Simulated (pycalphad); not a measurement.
All values are pycalphad results on the COST 507 light-alloy database (1999) (1 atm), not direct measurements. These are 1990s assessments: newer ones move some temperatures and phases. Phase fractions are per mole of atoms. Diffusion is slow at the low end, where real alloys seldom reach equilibrium.

Give the equilibrium state of Mg-1.64Al-15.66Li (at.%) at 450 K.


```
T = 450.00 K, P = 101325 Pa, N = 1 mol of atoms
G = -18151 J/mol, H = 2363 J/mol, S = 45.59 J/(mol K)  (SER reference)
chemical potentials (J/mol): Mg -16235, Al -35259, Li -26477
phase             fraction      x(Mg)      x(Al)      x(Li)
HCP_A3              0.9647     0.8551   0.000847     0.1440
ALLI                0.0353     0.0577     0.4415     0.5008
```

Give the equilibrium state of Mg-1.64Al-15.66Li (at.%) at 870 K.

liquid, fraction 0.666, with 2.2 Al, 17.2 Li at.%; hcp, fraction 0.334, with 0.57 Al, 12.5 Li at.%.

Database names, with the compositions (at.%) that they take in these runs: ALLI: Li 50 Al 44 Mg 6. HCP_A3 is hcp.
